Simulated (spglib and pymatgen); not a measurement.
**NbVCo: one structure**

Space group Amm2 (No. 38); a = 8.0539 Å, b = 4.9288 Å, c = 8.3241 Å, α = β = γ = 90.00°

| atom | site | symmetry | x | y | z |
|---|---|---|---|---|---|
| Nb | 4c | .m. | 0.3162 | 0.0000 | 0.6712 |
| Nb | 4c | .m. | 0.1963 | 0.0000 | 0.3409 |
| V | 2b | mm2 | 0.5000 | 0.5000 | 0.6565 |
| V | 4d | m.. | 0.0000 | 0.2509 | 0.0889 |
| V | 2a | mm2 | 0.0000 | 0.0000 | 0.8330 |
| Co | 4c | .m. | 0.2570 | 0.0000 | 0.0002 |
| Co | 4e | m.. | 0.5000 | 0.2465 | 0.4042 |

Q: List the strongest reflections for Cu Kα radiation (λ = 1.54184 Å).

A: Simulated powder pattern, Cu Kα, λ = 1.54184 Å (kinematic, ideal powder, no thermal factors, no anomalous dispersion; the 30 strongest lines at most, above 1 %, up to 2θ = 90°):

```json
[
 {"2θ (°)": "10.99", "I/Imax (%)": "4.9", "hkl": "(100)"},
 {"2θ (°)": "30.61", "I/Imax (%)": "5.2", "hkl": "(211)"},
 {"2θ (°)": "36.46", "I/Imax (%)": "25", "hkl": "(020)"},
 {"2θ (°)": "37.19", "I/Imax (%)": "54", "hkl": "(013)"},
 {"2θ (°)": "39.74", "I/Imax (%)": "78", "hkl": "(311)"},
 {"2θ (°)": "39.96", "I/Imax (%)": "45", "hkl": "(302)"},
 {"2θ (°)": "42.64", "I/Imax (%)": "8.1", "hkl": "(022)"},
 {"2θ (°)": "43.03", "I/Imax (%)": "58", "hkl": "(220)"},
 {"2θ (°)": "43.49", "I/Imax (%)": "8.6", "hkl": "(004)"},
 {"2θ (°)": "43.67", "I/Imax (%)": "100", "hkl": "(213)"},
 {"2θ (°)": "44.16", "I/Imax (%)": "67", "hkl": "(122)"},
 {"2θ (°)": "44.99", "I/Imax (%)": "24", "hkl": "(104)"},
 {"2θ (°)": "45.02", "I/Imax (%)": "20", "hkl": "(400)"},
 {"2θ (°)": "48.52", "I/Imax (%)": "5.3", "hkl": "(222)"},
 {"2θ (°)": "49.29", "I/Imax (%)": "4.8", "hkl": "(204)"},
 {"2θ (°)": "50.15", "I/Imax (%)": "7.1", "hkl": "(411)"},
 {"2θ (°)": "61.59", "I/Imax (%)": "7.4", "hkl": "(511)"},
 {"2θ (°)": "66.09", "I/Imax (%)": "9.4", "hkl": "(033)"},
 {"2θ (°)": "67.82", "I/Imax (%)": "14", "hkl": "(331)"},
 {"2θ (°)": "68.60", "I/Imax (%)": "14", "hkl": "(324)"},
 {"2θ (°)": "69.07", "I/Imax (%)": "15", "hkl": "(315)"},
 {"2θ (°)": "70.10", "I/Imax (%)": "4.3", "hkl": "(600)"},
 {"2θ (°)": "70.61", "I/Imax (%)": "22", "hkl": "(233)"},
 {"2θ (°)": "71.99", "I/Imax (%)": "11", "hkl": "(206)"},
 {"2θ (°)": "73.89", "I/Imax (%)": "28", "hkl": "(522)"},
 {"2θ (°)": "74.49", "I/Imax (%)": "11", "hkl": "(504)"},
 {"2θ (°)": "77.46", "I/Imax (%)": "12", "hkl": "(040)"},
 {"2θ (°)": "79.24", "I/Imax (%)": "20", "hkl": "(026)"},
 {"2θ (°)": "85.64", "I/Imax (%)": "7.3", "hkl": "(622)"},
 {"2θ (°)": "86.22", "I/Imax (%)": "5.1", "hkl": "(604)"}
]
```

Structure: Materials Project mp-1220522, relaxed with DFT. By spglib and pymatgen, symprec 0.01 Å.
